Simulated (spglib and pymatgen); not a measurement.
Film: LaNi4B, P6/mmm (No. 191), a = b = 5.0748 Å, c = 6.9301 Å, α = β = 90.00°, γ = 120.00°.

Substrate: Pt, Fm-3m (No. 225), a = b = c = 3.9432 Å, α = β = γ = 90.00°; face (110).

Q: Find a small coincidence cell for low-index faces of LaNi4B on Pt (110), and its misfit.

A: One answer among several that fit: lattice matching after Zur and McGill, cells up to 250 Å², about 3 % in length and 1 % in angle, strain as put on the film; geometry alone, chemistry at the interface ignored.

| film face | film meshes | substrate meshes | area (Å²) | side 1 (Å) | side 2 (Å) | angle (°) | strain 1 (%) | strain 2 (%) |
|---|---|---|---|---|---|---|---|---|
| (001) | none | – | – | – | – | – | – | – |
| (100) | 7 | 22 | 241.9 | 14.49 | 16.73 | 86.3 | -1.8 | +0.0 |
| (110) | none | – | – | – | – | – | – | – |
| (101) | 4 | 15 | 164.9 | 8.36 | 19.91 | 82.0 | -2.6 | +1.8 |

Pt: Structure: Materials Project mp-126, relaxed with DFT.

Structure: Materials Project mp-4634, relaxed with DFT. Worked out with spglib and pymatgen to 0.01 Å.
